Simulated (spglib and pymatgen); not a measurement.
Space group F-43m (No. 216); a = 8.1019 Å, b = 8.1019 Å, c = 8.1019 Å, α = 90.00°, β = 90.00°, γ = 90.00°

```
atom  site  symmetry       x       y       z
----  ----  --------  ------  ------  ------
Na      4c      -43m  0.2500  0.2500  0.2500
Sr      4d      -43m  0.7500  0.7500  0.7500
Hf      4a      -43m  0.0000  0.0000  0.0000
Sb      4b      -43m  0.5000  0.5000  0.5000
O      24f      2.mm  0.0000  0.0000  0.2541
```

Task: Treat the ions as point charges Na +1, Sr +2, Hf +4, Sb +5, O -2: what are the Madelung potentials and the lattice sum per formula unit?

Result: Ewald energy -384.72 eV per NaSrHfSbO6 (-37120 kJ/mol). Potentials: Na (4c) -12.42 V, Sr (4d) -18.63 V, Hf (4a) -43.44 V, Sb (4b) -51.84 V, O (24f) 23.90 V (zero of potential: the cell average). This is the point-charge term alone, without repulsion, polarisation or covalency.

Structure: Materials Project mp-1518616, relaxed with DFT. Worked out with spglib and pymatgen to 0.01 Å.
